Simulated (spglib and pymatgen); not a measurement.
```cif
data_Cu8S32Ti16
_chemical_formula_sum 'Ti16 Cu8 S32'
_space_group_name_H-M_alt 'Fd-3m :1'
_space_group_IT_number 227
_space_group_name_Hall 'F 4d 2 3 -1d'
_cell_length_a 9.97652
_cell_length_b 9.97652
_cell_length_c 9.97652
_cell_angle_alpha 90.000
_cell_angle_beta 90.000
_cell_angle_gamma 90.000
loop_
_atom_site_label
_atom_site_type_symbol
_atom_site_symmetry_multiplicity
_atom_site_Wyckoff_symbol
_atom_site_fract_x
_atom_site_fract_y
_atom_site_fract_z
_atom_site_occupancy
Ti1 Ti 16 d 0.62500 0.62500 0.62500 1
Cu1 Cu 8 a 0.00000 0.00000 0.00000 1
S1 S 32 e 0.37960 0.37960 0.37960 1
```

Question: Which lines does a powder of this crystal give with Cu Kα radiation (λ = 1.54184 Å)?

Answer: Simulated powder pattern, Cu Kα, λ = 1.54184 Å (kinematic, ideal powder, no thermal factors, no anomalous dispersion; the 30 strongest lines at most, above 1 %, up to 2θ = 90°):

```tsv
2θ (°)	d (Å)	I/Imax (%)	hkl
15.38	5.760	1.0	(111)
25.25	3.527	41	(220)
29.70	3.008	100	(311)
31.05	2.880	4.8	(222)
36.01	2.494	40	(400)
44.49	2.036	17	(422)
47.35	1.920	41	(511)+(333)
51.84	1.764	90	(440)
58.51	1.577	6.9	(620)
60.89	1.521	11	(533)
61.67	1.504	1.4	(622)
64.74	1.440	7.7	(444)
70.66	1.333	7.9	(642)
72.82	1.299	17	(731)+(553)
76.37	1.247	13	(800)
81.94	1.176	3.8	(822)+(660)
84.01	1.152	11	(751)+(555)
87.44	1.115	10	(840)
```

Structure: Materials Project mp-3951, relaxed with DFT. By spglib and pymatgen, symprec 0.01 Å.
